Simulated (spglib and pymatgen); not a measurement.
A powder of Tb$_{2}$InGe$_{2}$ is tetragonal.

Simulated powder pattern, Cu Kα, λ = 1.54184 Å (kinematic, ideal powder, no thermal factors, no anomalous dispersion; the 18 strongest lines at most, above 1 %, up to 2θ = 90°):

```
2θ (°)  I/Imax (%)
------  ----------
26.90           13
27.31          7.7
32.30           61
34.22           15
34.55          100
38.41           36
43.34           22
44.05          7.5
50.79           14
55.67           17
56.34          6.9
57.16           14
59.27           20
68.33           13
68.93           11
72.28          5.9
73.84           11
86.20          5.9
```

Problem. What lattice and cell parameters give these lines?

Solution. Centring P, a = 7.411 Å, b = 7.411 Å, c = 4.176 Å, α = 90.00°, β = 90.00°, γ = 90.00°. Lines: 26.90° (210), 27.31° (111), 32.30° (201), 34.22° (220), 34.55° (211), 38.41° (310), 43.34° (002), 44.05° (320), 50.79° (410), 55.67° (411), 56.34° (222), 57.16° (331), 59.27° (312), 68.33° (511), 68.93° (412), 72.28° (521), 73.84° (213), 86.20° (621). The structure behind the pattern has space group P4/mbm (No. 127); the lines alone need not fix it.

Structure: Materials Project mp-569996, relaxed with DFT. (spglib and pymatgen; tolerance 0.01 Å.)
